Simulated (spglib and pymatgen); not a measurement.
Space group Pnma (No. 62); a = 8.9748 Å, b = 3.6952 Å, c = 11.5809 Å, α = β = γ = 90.00°

```tsv
atom	site	symmetry	x	y	z
Mg	4c	.m.	0.1824	0.2500	0.0175
H	4c	.m.	0.4404	0.2500	0.1415
H	4c	.m.	0.3048	0.2500	0.2313
Cl	4c	.m.	0.1905	0.2500	0.4077
Cl	4c	.m.	0.0345	0.7500	0.1216
O	4c	.m.	0.3314	0.2500	0.1489
```

**Question.** Do the factor-group analysis of the Γ-point phonons.

**Answer.** Point group mmm, 24 atoms in the primitive cell, 72 modes. Γ = 12Ag + 6B1g + 12B2g + 6B3g + 6Au + 12B1u + 6B2u + 12B3u. Acoustic: B1u + B2u + B3u. IR active: 11B1u + 5B2u + 11B3u. Raman active: 12Ag + 6B1g + 12B2g + 6B3g. Silent: 6Au. (Labels as in phonopy's character tables, standard setting.)

Coordinates from mp-24337 of the Materials Project (computed, not measured). Worked out with spglib and pymatgen to 0.01 Å.
